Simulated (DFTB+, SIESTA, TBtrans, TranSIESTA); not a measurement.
# bicyclooctanedithiolate between two Au chains (relaxed at zero bias, lead layers held): electron transport, part 2 of 5

A study of how the conductance of bicyclooctanedithiolate between two Au chains (relaxed at zero bias, lead layers held) changes with the level of theory. The current runs along the third cell vector; the first and last atoms are layers of the leads.

SIESTA 5.4.2, TranSIESTA 5.4.2, TBtrans 5.4.2, DFTB+ 25.1 and DFTB+ 25.1, with a numpy script; PBE, numerical atomic orbitals (DZP), PseudoDojo norm-conserving files converted to PSML; other levels are named step by step (the session's first sound run).

So far. Step 2 (Relaxation with the leads held): The path lists 30 of the run's 34 geometries, picked evenly, with step numbers rebuilt afterwards that can be off by one. From the first geometry to the last the energy changes by -0.757 eV. Step 3 (One principal layer of the lead): SIESTA lists orbital radii in bohr. The longest on the lead's atoms, 6.13 bohr, is 3.24 Å, so two such orbitals overlap up to 6.49 Å; the nearest atoms of layers two apart are 10.40 Å apart.

### Step 4. The junction at zero bias, case PBE, DZP

This step: PBE, numerical atomic orbitals (DZP), PseudoDojo norm-conserving files converted to PSML; open system by non-equilibrium Green functions (TranSIESTA 5.4.2).

System of this step: bicyclooctanedithiolate between two Au chains as built, then relaxed. The cell holds 32 atoms: 10 Au, 2 S, 12 H and 8 C. Cell: a = 11.337 Å, b = 11.828 Å, c = 33.119 Å, α = 90.0°, β = 90.0°, γ = 90.0°. Regions: left electrode layer, 3 atoms (3 Au); scattering region, 26 atoms (4 Au, 2 S, 12 H and 8 C); right electrode layer, 3 atoms (3 Au). Vacuum lies along a and b. The structure's axis is c.

The scattering region is made self-consistent with the leads attached; the density comes from a contour in the complex plane, and the charge is free to flow in or out.

Input file DEV.fdf:

```
SystemLabel DEV
NumberOfAtoms 32
NumberOfSpecies 4
%block ChemicalSpeciesLabel
  1 79 Au
  2 16 S
  3 1 H
  4 6 C
%endblock ChemicalSpeciesLabel
LatticeConstant 1.0 Ang
%block LatticeVectors
  11.336540 0.000000 0.000000
  0.000000 11.828227 0.000000
  0.000000 0.000000 33.119292
%endblock LatticeVectors
AtomicCoordinatesFormat Ang
%block AtomicCoordinatesAndAtomicSpecies
  5.668270 5.914113 1.300000 1
  5.668270 5.914113 3.900000 1
  5.668270 5.914113 6.500000 1
  6.122903 5.301739 9.038355 1
  5.767994 5.624271 11.643583 1
  6.829172 5.001302 13.586611 2
  3.942470 4.843171 14.770962 3
  4.811922 3.302534 15.048295 3
  5.164661 7.077552 15.160455 3
  6.052580 5.084372 15.289953 4
  4.701926 4.348315 15.424223 4
  6.873260 7.069630 15.688663 3
  5.899125 6.536651 15.805596 4
  7.233513 3.308129 15.815303 3
  8.090694 4.852678 16.084654 3
  7.098067 4.351443 16.190202 4
  4.238278 4.351507 16.929263 4
  3.245656 4.852685 17.034712 3
  4.102736 3.308259 17.304174 3
  5.437350 6.536635 17.313804 4
  4.463364 7.069841 17.430623 3
  6.634400 4.348308 17.695222 4
  5.283771 5.084403 17.829555 4
  6.171811 7.077647 17.958808 3
  6.524670 3.302453 18.070957 3
  7.393911 4.843073 18.348438 3
  4.507463 5.001634 19.532878 2
  5.568517 5.624311 21.475850 1
  5.213700 5.301841 24.081060 1
  5.668270 5.914113 26.619292 1
  5.668270 5.914113 29.219292 1
  5.668270 5.914113 31.819292 1
%endblock AtomicCoordinatesAndAtomicSpecies
XC.Functional GGA
XC.Authors PBE
PAO.BasisSize DZP
PAO.EnergyShift 0.01 Ry
PAO.SplitNorm 0.15
Mesh.Cutoff 300 Ry
ElectronicTemperature 300 K
Spin non-polarized
MaxSCFIterations 200
SCF.MustConverge true
SCF.DM.Tolerance 0.002
SCF.H.Tolerance 0.03 eV
TS.SCF.DM.Tolerance 0.0001
TS.SCF.H.Tolerance 2.205e-04 Ry
SCF.Mixer.Method Pulay
SCF.Mixer.Weight 0.1
SCF.Mixer.History 10
WriteMullikenPop 1
%block kgrid.MonkhorstPack
  1 0 0 0.0
  0 1 0 0.0
  0 0 5 0.0
%endblock kgrid.MonkhorstPack
%block TS.Elecs
  Left
  Right
%endblock TS.Elecs
%block TS.Elec.Left
  HS ELEC.TSHS
  DM-init bulk
  chemical-potential Left
  semi-inf-direction -A3
  electrode-position 1
  bulk true
  Eta 0.0001 eV
  Out-of-core true
  tbt.Out-of-core false
%endblock TS.Elec.Left
%block TS.Elec.Right
  HS ELEC.TSHS
  DM-init bulk
  chemical-potential Right
  semi-inf-direction +A3
  electrode-position end -1
  bulk true
  Eta 0.0001 eV
  Out-of-core true
  tbt.Out-of-core false
%endblock TS.Elec.Right
%block TS.ChemPots
  Left
  Right
%endblock TS.ChemPots
%block TS.ChemPot.Left
  mu V/2
  contour.eq
    begin
      C-Left
      T-Left
    end
%endblock TS.ChemPot.Left
%block TS.Contour.C-Left
  part circle
  from -130.0 eV + V/2 to -10 kT + V/2
  points 40
  method g-legendre
%endblock TS.Contour.C-Left
%block TS.Contour.T-Left
  part tail
  from prev to inf
  points 10
  method g-fermi
%endblock TS.Contour.T-Left
%block TS.ChemPot.Right
  mu -V/2
  contour.eq
    begin
      C-Right
      T-Right
    end
%endblock TS.ChemPot.Right
%block TS.Contour.C-Right
  part circle
  from -130.0 eV - V/2 to -10 kT - V/2
  points 40
  method g-legendre
%endblock TS.Contour.C-Right
%block TS.Contour.T-Right
  part tail
  from prev to inf
  points 10
  method g-fermi
%endblock TS.Contour.T-Right
TS.Elecs.Neglect.Principal true
TS.Contours.Eq.Pole 2.5 eV
%block TS.Contours.nEq
  neq
%endblock TS.Contours.nEq
%block TS.Contour.nEq.neq
  part line
  from -|V|/2 - 5 kT to |V|/2 + 5 kT
  delta 0.02 eV
  method mid-rule
%endblock TS.Contour.nEq.neq
SaveElectrostaticPotential true
DM.UseSaveDM true
SolutionMethod transiesta
TS.Voltage 0 eV
TS.SCF.dQ.Converge false
TS.Contours.nEq.Eta 0.005 eV
```

On the command line:

```
> OMP_NUM_THREADS=1 mpirun -n 2 siesta DEV.fdf > dzp.scf0.out
```

Log:

```text
[set-up: chosen lines alone; mixer, timer, moment and ruler lines and repeats of a warning are left out throughout]
                           *  WELCOME TO SIESTA  *
reinit: Reading from file DEV.fdf
reinit: System Label: DEV
Semicore shell(s) with  8 electrons included in the valence for Au
# WARNING: This information might be incomplete!
siesta: System type = chain
initatomlists: Number of atoms, orbitals, and projectors:     32   380   410
redata: Spin configuration                          = none
redata: Mesh Cutoff                                 =   300.0000 Ry
redata: Max. number of SCF Iter                     =      200
Total number of electrons:   246.000000
siesta: k-grid: Number of k-points = 3
ts: Voltage                                         =    0.0000 Volts
ts: Electronic temperature                          =  300.000000 K
ts: Solution method                                 =    BTD
ts:           >> Electrodes <<
ts: >> Left
ts:   Semi-infinite direction for electrode         = negative wrt. E3
ts:   Chemical shift                                =    0.000000 eV
ts:   Electronic temperature                        =  300.000000 K
ts:   Bulk H, S in electrode region                 =    T
ts: >> Right
ts:   Semi-infinite direction for electrode         = positive wrt. E3
ts:   Chemical shift                                =    0.000000 eV
ts:   Electronic temperature                        =  300.000000 K
ts:   Bulk H, S in electrode region                 =    T
ts:            >> Residual contour <<
ts:    Number of poles                              =   16
ts:          >> Equilibrium contour <<
 Left principal cell is perfect!
 Right principal cell is perfect!
Attempting to read DM, EDM from TSDE file... Failed...
Attempting to read DM from file... Failed...
transiesta: Initialization run using siesta
InitMesh: MESH = 120 x 128 x 360 = 5529600
InitMesh: Mesh cutoff (required, used) =   300.000   309.673 Ry
[...]
iscf     Eharris(eV)        E_KS(eV)     FreeEng(eV)     dDmax    Ef(eV) dHmax(eV)
   scf:    1   -42109.294046   -42291.957089   -42291.957606  2.863961 -1.392993 24.814079
   scf:    2   -42322.981532   -42337.462949   -42337.544799  0.732403 -2.256522 35.025784
   scf:    3   -42307.025906   -42353.220666   -42353.245270  0.475123 -3.149958 19.479310
   scf:    4   -42247.249006   -42351.354165   -42351.373444  1.207772 -3.748818 30.684777
   scf:    5   -42287.132384   -42321.898237   -42321.898237  0.374768 -3.183002 41.391857
   scf:    6   -42314.014463   -42377.122003   -42377.228878  1.401066 -5.178257 13.370907
   scf:    7   -42383.713917   -42380.588447   -42380.689635  0.134568 -5.246272 12.171648
   scf:    8   -42386.194659   -42383.684338   -42383.776050  0.098639 -5.258048 10.408970
   scf:    9   -42385.786768   -42384.862868   -42384.948803  0.066986 -5.261192  9.354371
   scf:   10   -42391.388851   -42388.952009   -42389.008314  0.108610 -5.229273  3.328402
   scf:   11   -42389.928231   -42389.499191   -42389.569358  0.067764 -5.265234  2.298047
   scf:   12   -42383.703566   -42388.181642   -42388.257235  0.375197 -5.217328  6.716517
[... 38 further cycles ...]
ts-scf:    6   -49781.218720   -49780.900948   -49780.900948  0.051360 -5.292739  0.605631
ts-q:         D        E1        C1        E2        C2         dQ
ts-q:   131.569    56.557     0.383    56.557     0.383 -0.108E+00
ts-scf:    7   -49781.456635   -49781.188283   -49781.188283  0.047372 -5.292739  0.337059
ts-q:   131.576    56.557     0.388    56.557     0.388 -0.907E-01
ts-scf:    8   -49781.356711   -49781.274002   -49781.274002  0.017763 -5.292739  0.338300
ts-q:   131.479    56.557     0.391    56.557     0.391 -0.182E+00
ts-scf:    9   -49780.340661   -49780.829435   -49780.829435  0.034740 -5.292739  0.426907
ts-q:   131.536    56.557     0.390    56.557     0.390 -0.127E+00
ts-scf:   10   -49781.381585   -49781.104879   -49781.104879  0.024561 -5.292739  0.083819
ts-q:   131.566    56.557     0.390    56.557     0.390 -0.981E-01
ts-scf:   11   -49781.362881   -49781.233403   -49781.233403  0.011514 -5.292739  0.290257
ts-q:   131.529    56.557     0.390    56.557     0.390 -0.134E+00
ts-scf:   12   -49780.891217   -49781.067003   -49781.067003  0.013113 -5.292739  0.010965
ts-q:   131.526    56.557     0.390    56.557     0.390 -0.136E+00
ts-scf:   13   -49781.042708   -49781.055118   -49781.055118  0.001559 -5.292739  0.034347
ts-q:   131.531    56.557     0.390    56.557     0.390 -0.132E+00
ts-scf:   14   -49781.093895   -49781.074179   -49781.074179  0.001658 -5.292739  0.002961
ts-q:   131.530    56.557     0.390    56.557     0.390 -0.133E+00
ts-scf:   15   -49781.061784   -49781.068078   -49781.068078  0.000418 -5.292739  0.005662
ts-q:   131.530    56.557     0.390    56.557     0.390 -0.133E+00
ts-scf:   16   -49781.076224   -49781.072089   -49781.072089  0.000251 -5.292739  0.000521
ts-q:   131.530    56.557     0.390    56.557     0.390 -0.133E+00
ts-scf:   17   -49781.072965   -49781.072522   -49781.072522  0.000023 -5.292739  0.000386
SCF Convergence by DM+H criterion
max |DM_out - DM_in|         :     0.0000232853
max |H_out - H_in|      (eV) :     0.0003856127
     Q(TS) - Q(dev)          :    -0.1325389941
SCF cycle converged after 17 iterations
[...]
siesta: E_KS(eV) =           -42388.5552
[...]
Max    0.936977    constrained
[...]
Max    0.936977    constrained
[...]
transiesta: Charge distribution, target =    246.00000
Total charge                  [Q]  :    245.86746
Device                        [D]  :    131.53042
Left                          [E1] :    56.55666
Left                 / device [C1] :     0.39016
Right                         [E2] :    56.55666
Right                / device [C2] :     0.39022
Other                         [O]  :      0.44334
Excess charge                [dQ]  : -1.32539E-01
[...]
siesta: Final energy (eV):
siesta:  Band Struct. =   -7196.272646
siesta:       Kinetic =   12914.416946
siesta:       Hartree =   37453.313068
siesta:         Edftu =       0.000000
siesta:       Eso     =       0.000000
siesta:    Ext. field =       0.000000
siesta:         Exch. =   -7369.091860
siesta:         Corr. =    -465.925636
siesta:     Bulk bias =       0.000000
siesta:   Exch.-corr. =   -7835.017496
siesta:  Ion-electron =  -89118.208858
siesta:       Ion-ion =    4196.941156
siesta:       Ekinion =       0.000000
siesta: D3 dispersion =       0.000000
siesta:         Total =  -42388.555183
ts:         E-dN  =       0.000000
ts:     Band Stru =   -3304.031228
ts:       Kinetic =    5926.622135
ts:      Ion-elec =  -89522.931385
ts:         Total =  -49781.072522
siesta:         Fermi =      -5.292739
siesta: Atomic forces (eV/Ang):
siesta:      1   -0.000041    0.000087    0.020284
siesta:      2    0.005583   -0.006429   -0.298226
siesta:      3   -0.679027    0.863012   -0.164669
siesta:      4    0.671733   -0.936977    0.900165
siesta:      5   -0.019218    0.013320    0.079724
siesta:      6    0.069838    0.002000   -0.001655
siesta:      7   -0.004525    0.006918    0.008236
siesta:      8   -0.005095    0.007351    0.003933
siesta:      9   -0.009839    0.010811    0.015096
siesta:     10   -0.060328    0.027347    0.012824
siesta:     11    0.012927    0.003686   -0.000730
siesta:     12    0.002993    0.016767    0.002409
siesta:     13    0.004591   -0.009650   -0.042395
siesta:     14   -0.003320   -0.002131    0.017406
siesta:     15   -0.000339    0.006040    0.017817
siesta:     16    0.022777   -0.002700   -0.028747
siesta:     17   -0.022610   -0.002997    0.027969
siesta:     18   -0.000510    0.007086   -0.017424
siesta:     19    0.003502   -0.003654   -0.016961
siesta:     20   -0.003919   -0.007726    0.040925
siesta:     21   -0.004439    0.016443   -0.001913
siesta:     22   -0.011338    0.002917   -0.000165
siesta:     23    0.062025    0.027592   -0.014968
siesta:     24    0.010665    0.010467   -0.014083
siesta:     25    0.003611    0.007161   -0.002793
siesta:     26    0.004942    0.007706   -0.007586
siesta:     27   -0.072864    0.000806    0.001318
siesta:     28    0.020470    0.014003   -0.078455
siesta:     29   -0.671553   -0.936685   -0.898254
siesta:     30    0.678731    0.862573    0.162805
siesta:     31   -0.005595   -0.006443    0.298068
siesta:     32    0.000041    0.000087   -0.020241
siesta: ----------------------------------------
siesta:    Tot   -0.000130   -0.001213   -0.000285
[...]
WARNING: BASIS_ENTHALPY and BASIS_HARRIS_ENTHALPY files are deprecated. They will be removed in future releases.
[...]
Mulliken Atomic Populations:
Atom #   charge [q] valence [e]  Species
     1    -0.000000   19.000000  Au
     2     0.000545   18.999455  Au
     3     0.026044   18.973956  Au
     4    -0.027285   19.027285  Au
     5     0.042997   18.957003  Au
     6    -0.104150    6.104150  S
     7    -0.181415    1.181415  H
     8    -0.180139    1.180139  H
     9    -0.183403    1.183403  H
    10     0.186839    3.813161  C
    11     0.345576    3.654424  C
    12    -0.182502    1.182502  H
    13     0.343817    3.656183  C
    14    -0.178842    1.178842  H
    15    -0.179700    1.179700  H
    16     0.337923    3.662077  C
    17     0.337924    3.662076  C
    18    -0.179697    1.179697  H
    19    -0.178846    1.178846  H
    20     0.343812    3.656188  C
    21    -0.182496    1.182496  H
    22     0.345574    3.654426  C
    23     0.186825    3.813175  C
    24    -0.183396    1.183396  H
    25    -0.180130    1.180130  H
    26    -0.181413    1.181413  H
    27    -0.104165    6.104165  S
    28     0.043013   18.956987  Au
    29    -0.027331   19.027331  Au
    30     0.026015   18.973985  Au
    31     0.000545   18.999455  Au
    32     0.000000   19.000000  Au
--------------------
 Total     0.132539
[...]
dhscf: Vacuum level (max, mean) =    0.068807   -0.094784 eV
[...]
Job completed
Job completed
```

It took 3.9 min on 2 MPI ranks of Intel Xeon Platinum 8175M at 2.50GHz (Skylake/Cascade Lake), shared host; peak memory 1.1 GiB.

Numbers from this step:

* orbitals: 380
* excess charge of the open region: -0.133 e

The open region is not held to a fixed charge; it ends 0.13 electron under neutrality, which is much: levels can be shifted.

[end of part 2 of 5]

[Logs are printed without paths, hosts, clocks, repeated set-up lines and the standing remarks that a program may print on its own settings, such as how far it seeks lower states.]

[Hosts, paths, dates, database ids (printed as entryN), source tags and the programs' standing remarks are cut or masked in the printed files.]

[The hand estimate by Mott's formula is printed only where it lies within 25 % of the full integral.]
